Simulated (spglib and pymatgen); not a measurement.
Simulated powder pattern, Cu Kα1, λ = 1.54056 Å (kinematic, ideal powder, no thermal factors, no anomalous dispersion; the 14 strongest lines at most, above 1 %, up to 2θ = 90°):

```
2θ (°)  I/Imax (%)
------  ----------
13.44          9.8
19.05           14
23.38          9.2
30.33          100
36.07           33
43.43           41
45.67           10
47.82           26
49.90           28
57.69           18
68.27           17
78.11          9.0
86.04          8.9
89.18           14
```

Question: To which candidate does the pattern belong?
A) SbRh2, Pnma (No. 62), a = 5.8069 Å, b = 4.1763 Å, c = 7.9679 Å, α = β = γ = 90.00°
B) Mg3Sb2, P-3m1 (No. 164), a = b = 4.5725 Å, c = 7.2447 Å, α = β = 90.00°, γ = 120.00°
C) GaSb, F-43m (No. 216), a = b = c = 6.1372 Å, α = β = γ = 90.00°
D) Sb3Rh, Im-3 (No. 204), a = b = c = 9.3103 Å, α = β = γ = 90.00°

Answer: D, Sb3Rh, Im-3 (No. 204), a = b = c = 9.3103 Å, α = β = γ = 90.00°

Other candidates: SbRh2, DFT-relaxed, Materials Project mp-21359; GaSb, DFT-relaxed, Materials Project mp-1156; Mg3Sb2, DFT-relaxed, Materials Project mp-2646.

Coordinates from mp-2395 of the Materials Project (computed, not measured). Analysis: spglib and pymatgen, 0.01 Å.
